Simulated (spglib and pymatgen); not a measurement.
Space group P-3m1 (No. 164); a = b = 5.3764 Å, c = 3.3969 Å, α = β = 90.00°, γ = 120.00°

| atom | site | symmetry | x | y | z |
|---|---|---|---|---|---|
| Tb | 1a | -3m. | 0.0000 | 0.0000 | 0.0000 |
| Hg | 2d | 3m. | 0.3333 | 0.6667 | 0.0442 |

The cell is strained by +3 % along [110]; perpendicular directions and fractional coordinates are kept.

**Question.** Give the symmetry of the changed crystal and its independent sites.

**Answer.** Monoclinic, point group 2/m (order 4, from 12), Pearson symbol mS6. (No energy is implied.) Sites in one of the equivalent settings:

Space group C2/m (No. 12); a = 9.312 Å, b = 5.538 Å, c = 3.397 Å, α = 90.00°, β = 90.00°, γ = 90.00°

```tsv
atom	site	symmetry	x	y	z
Tb	2a	2/m	0.0000	0.0000	0.0000
Hg	4i	m	0.3333	0.0000	0.0442
```

Structure: Materials Project mp-1008754, relaxed with DFT. (spglib and pymatgen; tolerance 0.01 Å.)
